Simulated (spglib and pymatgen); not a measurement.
Zr$_{4}$Ni$_{3}$As$_{8}$ structure problem

A powder of Zr4Ni3As8 is tetragonal.

Simulated powder pattern, Fe Kα, λ = 1.93735 Å (kinematic, ideal powder, no thermal factors, no anomalous dispersion; the 18 strongest lines at most, above 1 %, up to 2θ = 90°):

| 2θ (°) | I/Imax (%) |
|---|---|
| 6.29 | 5.8 |
| 32.18 | 6.4 |
| 38.45 | 6.8 |
| 39.28 | 23 |
| 42.19 | 2.6 |
| 44.21 | 12 |
| 46.63 | 2.9 |
| 49.19 | 23 |
| 49.87 | 100 |
| 52.09 | 8.7 |
| 60.99 | 3.7 |
| 61.19 | 42 |
| 69.18 | 6.0 |
| 74.45 | 14 |
| 74.63 | 4.4 |
| 75.17 | 7.3 |
| 82.22 | 11 |
| 84.47 | 9.1 |

### Question
What lattice and cell parameters give these lines?

### Answer
Centring P, a = b = 3.806 Å, c = 17.650 Å, α = β = γ = 90.00°. Lines: 6.29° (001), 32.18° (102), 38.45° (006), 39.28° (104), 42.19° (110), 44.21° (112), 46.63° (113), 49.19° (106), 49.87° (114), 52.09° (008), 60.99° (108), 61.19° (200), 69.18° (118), 74.45° (1 0 10), 74.63° (206), 75.17° (214), 82.22° (216), 84.47° (208). The structure behind the pattern has space group P-4m2 (No. 115); the lines alone need not fix it.

Coordinates from mp-1215378 of the Materials Project (computed, not measured). By spglib and pymatgen, symprec 0.01 Å.
